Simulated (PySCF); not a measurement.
Zn(Cl)(GeH3) (ClGeH3Zn), SMILES [Cl][Zn][GeH3].

The structure is a stationary point at B3LYP-D3(BJ)/def2-SVP. The structure was generated by enumeration; whether it is a known compound was not checked.

Calculation: IEF-PCM-PBE0/def2-SVP run with PySCF.

The values are the electrostatic part of the solvation free energy, E(continuum) − E(gas) at the gas-phase geometry, in a cavity of scaled van der Waals radii (PySCF's table); cavitation and dispersion terms are not included. A continuum can't describe solvent molecules that bind to the metal. In vacuum the orbital gap is 7.40 eV. The dipole moment in vacuum is 2.01 D.

Question: Estimate the values in water (ε = 78.36), chlorobenzene (ε = 5.70), tetrahydrofuran (ε = 7.43). (Estimate from the structure and the level; the computed values follow.)

Answer: 
| solvent | ε | ΔG(elec) (kcal/mol) | dipole (D) | gap (eV) |
|---|---|---|---|---|
| water | 78.36 | -14.2 | 1.99 | 7.47 |
| chlorobenzene | 5.70 | -10.3 | 2.08 | 7.44 |
| tetrahydrofuran | 7.43 | -11.2 | 2.07 | 7.45 |
